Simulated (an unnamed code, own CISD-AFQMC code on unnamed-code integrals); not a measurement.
C3HF, SMILES `C#C[C]F` (singlet; the order of the spin states depends on the level) (charge 0, multiplicity 1). This singlet lies 0.27 eV below the relaxed triplet at the level B3LYP/cc-pVTZ // PBE0-D3(BJ)/def2-TZVP (unnamed code); other levels give the other order.

Cartesian coordinates (Å):
SMILES: C#C[C]F
```xyz
5

C      0.7148    -0.4336     0.8350
C      0.0687    -0.0347    -0.1087
C     -0.4530     0.3102    -1.3753
F     -1.5988     0.9351    -1.2406
H      1.2683    -0.7770     1.6789
```
Charge 0, spin multiplicity 1.

Frozen-core correlation energies in cc-pVDZ at a geometry from PBE0-D3(BJ)/def2-TZVP, on an HF energy of -213.45147 Ha (<S^2> = 0.00, restricted and unstable towards unrestricted orbitals). Wave-function levels are from the unnamed code, the walk from an own CISD-AFQMC code on the unnamed code integrals (time step 0.005/Ha, trial state from CCSD amplitudes, largest double 0.08).

```json
[
 {"level": "MP2", "correlation energy (mHa)": "-537.0"},
 {"level": "CCSD", "correlation energy (mHa)": "-561.8"},
 {"level": "CCSD(T)", "correlation energy (mHa)": "-583.6"}
]
```

What correlation energy does phaseless AFQMC give, and where does it lie among these levels?

-586.2 ± 0.4 mHa (one standard error). AFQMC minus each level: MP2 -49.2 mHa, CCSD -24.3 mHa, CCSD(T) -2.6 mHa.
